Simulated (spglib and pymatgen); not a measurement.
Simulated powder pattern, Fe Kα, λ = 1.93735 Å (kinematic, ideal powder, no thermal factors, no anomalous dispersion; the 14 strongest lines at most, above 1 %, up to 2θ = 90°):

| 2θ (°) | I/Imax (%) |
|---|---|
| 16.42 | 96 |
| 37.04 | 32 |
| 37.45 | 23 |
| 41.04 | 55 |
| 41.23 | 37 |
| 50.10 | 33 |
| 51.05 | 69 |
| 53.46 | 44 |
| 53.92 | 17 |
| 56.61 | 100 |
| 58.44 | 27 |
| 64.94 | 26 |
| 74.65 | 33 |
| 89.53 | 21 |

Task: To which candidate does the pattern belong?
A. Ag(Mo3Se4)2, R-3, hexagonal axes (No. 148), a = b = 9.8040 Å, c = 11.3804 Å, α = β = 90.00°, γ = 120.00°
B. Y5(MoO6)2, C2/m (No. 12), a = 12.2551 Å, b = 5.7128 Å, c = 7.5131 Å, α = γ = 90.00°, β = 108.06°
C. Y(Mo3Se4)2, R-3, hexagonal axes (No. 148), a = b = 9.5306 Å, c = 11.9060 Å, α = β = 90.00°, γ = 120.00°
D. Eu(YSe2)2, Pnma (No. 62), a = 12.4902 Å, b = 4.1243 Å, c = 14.8989 Å, α = β = γ = 90.00°

Result: C, Y(Mo3Se4)2, R-3, hexagonal axes (No. 148), a = b = 9.5306 Å, c = 11.9060 Å, α = β = 90.00°, γ = 120.00°

Other candidates: Y5(MoO6)2, DFT-relaxed, Materials Project mp-18821; Ag(Mo3Se4)2, DFT-relaxed, Materials Project mp-1103642; Eu(YSe2)2, DFT-relaxed, Materials Project mp-1193787.

The structure is the DFT-relaxed one (GGA, GGA+U or r2SCAN) of Materials Project entry mp-1103848. Analysis: spglib and pymatgen, 0.01 Å.
